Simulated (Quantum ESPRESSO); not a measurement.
```
CELL_PARAMETERS angstrom
     -2.30156     2.30156     7.75389
      2.30156    -2.30156     7.75389
      2.30156     2.30156    -7.75389
ATOMIC_POSITIONS crystal
  Cs 0.64806 0.64806 0.00000
  Cs 0.35194 0.35194 0.00000
  Ca 0.00000 0.00000 0.00000
  H  0.85148 0.85148 0.00000
  H  0.14852 0.14852 0.00000
  H  0.00000 0.50000 0.50000
  H  0.50000 0.00000 0.50000
```
The cell comes from the Materials Project (a computed structure). It is Cs2CaH4 in I4/mmm; whether this form has been observed was not checked. Stability against distortions was not tested.

A lattice sum over point charges, one formal value an element (Cs +1, Ca +2, H -1), with no Sternheimer factor, costs far less than a self-consistent run. Taken along the main axis of each site's self-consistent tensor, it gives:

```json
[
 {"site": "Cs (atoms 1, 2)", "V along that axis, point charges (a.u.)": "-0.001"},
 {"site": "Ca (atom 3)", "V along that axis, point charges (a.u.)": "-0.002"},
 {"site": "H2 (atoms 6, 7)", "V along that axis, point charges (a.u.)": "0.064"}
]
```

Question: How do the values of PBE PAW (JTH datasets; density from pw.x of a modified build of Quantum ESPRESSO, gradients reconstructed from it by a script) compare?

Answer: 
```json
[
 {"site": "Cs", "Vzz, PAW (a.u.)": "-0.034", "PAW over point charges": "–"},
 {"site": "Ca", "Vzz, PAW (a.u.)": "-0.109", "PAW over point charges": "–"},
 {"site": "H2", "Vzz, PAW (a.u.)": "0.036", "PAW over point charges": "0.6"}
]
```
  Cores are frozen. Against all-electron runs on small test molecules, this scheme's |Vzz| missed by −3 to +1 % on H. Cs, Ca had no test against all-electron runs. Spin–orbit coupling is left out, a limit on Cs.
